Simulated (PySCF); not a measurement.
A structure optimised at PBE0-D3(BJ)/def2-SVP, used in a PySCF frequency run:

```
C
O 1 1.2011
O 1 1.3484 2 121.92
C 3 1.4039 1 116.02 2 0.09
H 4 1.1006 3 111.55 1 59.81
H 4 1.1007 5 108.02 3 122.95
C 4 1.5087 5 109.25 6 118.72
F 7 1.3319 4 111.68 5 -178.49
F 7 1.3319 8 107.85 4 123.05
F 7 1.3348 8 108.07 9 116.61
C 1 1.5201 2 126.75 3 179.97
C 11 1.5249 1 108.69 2 0.11
H 12 1.0993 11 111.21 1 -59.84
H 12 1.0993 13 107.48 11 -121.94
H 12 1.1003 13 108.49 14 -117.13
C 11 1.5344 1 108.45 2 120.48
H 16 1.0990 11 111.22 1 59.84
H 16 1.1007 17 108.46 11 -120.67
H 16 1.1010 17 108.34 18 -116.81
C 11 1.5345 1 108.41 2 -120.24
H 20 1.0990 11 111.22 1 -59.82
H 20 1.1007 21 108.46 11 120.68
H 20 1.1010 21 108.34 22 116.82
```
Charge 0, spin multiplicity 1.

### Question
Write its SMILES and formula.

### Answer
CC(C)(C)C(=O)OCC(F)(F)F, C7H11F3O2

### Question
What are its rotational constants (standard atomic weights)?

### Answer
1.8996, 0.46157, 0.43620 GHz
